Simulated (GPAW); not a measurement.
# MnS (Alabandite): which magnetic order is lowest, part 2 of 2

Does MnS (Alabandite) prefer parallel or opposed moments, or none?

GPAW 26.7.0; PBE with U = 4 eV on Mn d; plane waves with GPAW's PAW setups, scalar-relativistic.

So far, largest spin moment in the augmentation sphere (μB): step 2 (order 1, typed as ferro +) 4.51; step 3 (start 2: antiferro q=(0,1/2,1/2) +-) 4.49.

## 4. Run 3 (antiferro q=(0,0,1/2) +-)

An opposed order shows whether the pairs that it reverses prefer unlike signs.

This order needs a doubled cell of 4 atoms. Its mesh is chosen so that both cells sample the same points.

order3.py

```python
import json
import numpy as np
from ase import Atoms
from ase.parallel import paropen, parprint
from gpaw import GPAW

atoms = Atoms(['Mn', 'Mn', 'S', 'S'],
    cell=[[0.0, 2.6118, 2.6118],
         [2.6118, 0.0, 2.6118],
         [5.2236, 5.2236, 0.0]],
    scaled_positions=[[0.0, 0.0, 0.0],
         [0.0, 0.0, 0.5],
         [0.5, 0.5, 0.25],
         [0.5, 0.5, 0.75]],
    pbc=True,
    magmoms=[4.5, -4.5, 0.0, 0.0])
atoms.calc = GPAW(mode={'name': 'pw', 'ecut': 550},
    xc='PBE',
    kpts={'size': (8, 8, 4), 'gamma': True},
    occupations={'name': 'fermi-dirac', 'width': 0.05},
    convergence={'density': 1e-05, 'energy': 1e-05},
    maxiter=200,
    setups={'Mn': ':d,4.0'},
    symmetry={'tolerance': 1e-4},
    txt='order3.txt')
e = atoms.get_potential_energy(force_consistent=True)
res = {'free_energy': e, 'energy_sigma0': atoms.get_potential_energy(), 'fermi_energy': atoms.calc.get_fermi_level()}
res['moments'] = atoms.get_magnetic_moments().tolist()
res['total'] = atoms.get_magnetic_moment()
parprint('site moments (muB):', np.round(res['moments'], 3))
parprint(f"total moment: {res['total']:.3f} muB")
parprint(f'free energy: {e:.6f} eV')
atoms.calc.write('order3.gpw')
with paropen('results.json', 'w') as f:
    json.dump(res, f)
```

The run is started by

```bash
OMP_NUM_THREADS=1 mpirun -n 4 gpaw python order3.py > order3.log
```

Output:

```text
site moments (muB): [ 4.431 -4.431 -0.    -0.   ]
total moment: 0.000 muB
free energy: -28.635565 eV

--- order3.txt ---
Input parameters:
  mode=PW(ecut=550),
  convergence={'density': 1e-05, 'energy': 1e-05},
  kpts=MonkhorstPack(size=(8, 8, 4), gamma=True),
  maxiter=200,
  occupations=Occupations(name='fermi-dirac', width=0.05),
  setups={'Mn': ':d,4.0'},
  symmetry=Symmetry(tolerance=0.0001),
  xc=XC(name='PBE')

[...]
|         26 |        10.721 |     0.000 |        10.721 |     0.000 |
|         27 |        10.721 |     0.000 |        10.721 |     0.000 |
|         28 |        12.704 |     0.000 |        12.704 |     0.000 |
|         29 |        12.704 |     0.000 |        12.704 |     0.000 |

Gap: 2.335 eV
Transition (v -> c):
  (s=1, k=2, n=20, [0.00, 0.00, 0.50]) -> (s=1, k=60, n=21, [0.50, 0.00, 0.00])
Direct/indirect transitions are different
Direct gap: 2.859 eV
Transition at: (s=1, k=60, n=20, [0.50, 0.00, 0.00])

[key lines of the parts left out:]
Free energy:     -28.635565
Converged in 10 steps
dipole moment: (-22.811670, -22.811670, -22.811671)  # |e|*Ang
Fermi level: 7.058
```

Wall time 39 s (4 MPI ranks of Intel Xeon Platinum 8375C at 2.90GHz (Ice Lake), shared host); peak memory 0.96 GiB.

Spin moment in the augmentation sphere by atom:

```csv
atom,spin moment in the augmentation sphere (μB)
Mn1,4.43
Mn2,-4.43
S3,0.00
S4,0.00
```

Read from the output:

```
magnetization : 0 μB
final state   : antiferromagnetic
```

It lies 51.1 meV a seeded atom under the first start, and its largest moment is 4.43 μB against 4.51 μB.

## 5. Start 4: no spin polarisation

A run without seeds gives the energy of the state without moments.

nospin.py

```python
import json
import numpy as np
from ase import Atoms
from ase.parallel import paropen, parprint
from gpaw import GPAW

atoms = Atoms(['Mn', 'S'],
    cell=[[0.0, 2.6118, 2.6118],
         [2.6118, 0.0, 2.6118],
         [2.6118, 2.6118, 0.0]],
    scaled_positions=[[0.0, 0.0, 0.0],
         [0.5, 0.5, 0.5]],
    pbc=True)
atoms.calc = GPAW(mode={'name': 'pw', 'ecut': 550},
    xc='PBE',
    kpts={'size': (8, 8, 8), 'gamma': True},
    occupations={'name': 'fermi-dirac', 'width': 0.05},
    convergence={'density': 1e-05, 'energy': 1e-05},
    maxiter=200,
    setups={'Mn': ':d,4.0'},
    symmetry={'tolerance': 1e-4},
    txt='nospin.txt')
e = atoms.get_potential_energy(force_consistent=True)
res = {'free_energy': e, 'energy_sigma0': atoms.get_potential_energy(), 'fermi_energy': atoms.calc.get_fermi_level()}
parprint(f'free energy: {e:.6f} eV')
atoms.calc.write('nospin.gpw')
with paropen('results.json', 'w') as f:
    json.dump(res, f)
```

The run is started by

```bash
OMP_NUM_THREADS=1 mpirun -n 4 gpaw python nospin.py > nospin.log
```

Output:

```text
free energy: -9.346292 eV

--- nospin.txt ---
Input parameters:
  mode=PW(ecut=550),
  convergence={'density': 1e-05, 'energy': 1e-05},
  kpts=MonkhorstPack(size=(8, 8, 8), gamma=True),
  maxiter=200,
  occupations=Occupations(name='fermi-dirac', width=0.05),
  setups={'Mn': ':d,4.0'},
  symmetry=Symmetry(tolerance=0.0001),
  xc=XC(name='PBE')

Diagonalizing LCAO Hamiltonian
Converting LCAO to pw mode

               S
[...]
|          0 |       -72.346 |     2.000 |
|        ... |               |           |
|          3 |       -41.189 |     2.000 |
|          4 |        -7.755 |     2.000 |
|          5 |         4.414 |     2.000 |
|          6 |         4.414 |     2.000 |
[...]
|         13 |         8.929 |     0.000 |
|         14 |        15.625 |     0.000 |
|         15 |        15.625 |     0.000 |
|         16 |        15.625 |     0.000 |

No gap
No difference between direct/indirect transitions

[key lines of the parts left out:]
Free energy:      -9.346292
Converged in 14 steps
dipole moment: (-11.472183, -11.472183, -11.472183)  # |e|*Ang
Fermi level: 5.353
```

Run time: 9 s. Hardware: 4 MPI ranks; peak memory 0.65 GiB.

Read from the output:

```yaml
final_state: non-magnetic (no spin polarisation)
```

It lies 4920 meV a seeded atom over the first start.

## 6. Energies of the orders

These are free energies at a smearing of 0.05 eV, so its entropy term is in the differences. They are divided by the number of seeded atoms, so that cells of unlike size compare. Wavevectors q in the names are fractions of the reciprocal vectors of the first run's cell.

Orders:

```csv
start,final state,typed order kept,energy over the lowest (meV a seeded atom),largest site moment (μB),net moment (μB a primitive cell),mesh matched,CPU time (s)
ferro +,ferromagnetic,yes,51.1,4.509,5,yes,36.64
"antiferro q=(0,1/2,1/2) +-",antiferromagnetic,yes,32,4.487,0,yes,574
"antiferro q=(0,0,1/2) +-",antiferromagnetic,yes,0,4.431,0,yes,156.1
no spin polarisation,non-magnetic,-,4971,0,0,yes,35.04
```

## 7. Results

```json
{
 "lowest state found": "antiferromagnetic (typed antiferro q=(0,0,1/2) +-)",
 "largest site moment": "4.43 μB",
 "next state": "antiferromagnetic, 32.0 meV a seeded atom higher",
 "run without spin seeds, over the lowest": "4971 meV a seeded atom"
}
```

What this shows: The lowest state found is antiferromagnetic, reached from the start antiferro q=(0,0,1/2) +-, with moments up to 4.43 μB. The next state costs 32 meV a seeded atom. Under a U a spinless open shell is left with part-filled orbitals, which the U penalises, so its energy is no clean measure of what the moments gain. Only 4 starts are shown; other collinear patterns, canted and longer-period orders are not.

[Logs and program files are shortened in this print: banners, set-up blocks, solver, clock and traceback lines can be left out without a mark of their own.]

[Logs are printed without paths, hosts, clocks, repeated set-up lines and the standing remarks that a program may print on its own settings, such as how far it seeks lower states.]

[Hosts, paths, dates, database ids (printed as entryN), source tags and the programs' standing remarks are cut or masked in the printed files.]

[Where a cell is said to come from a database of computed structures, the database is the Materials Project.]
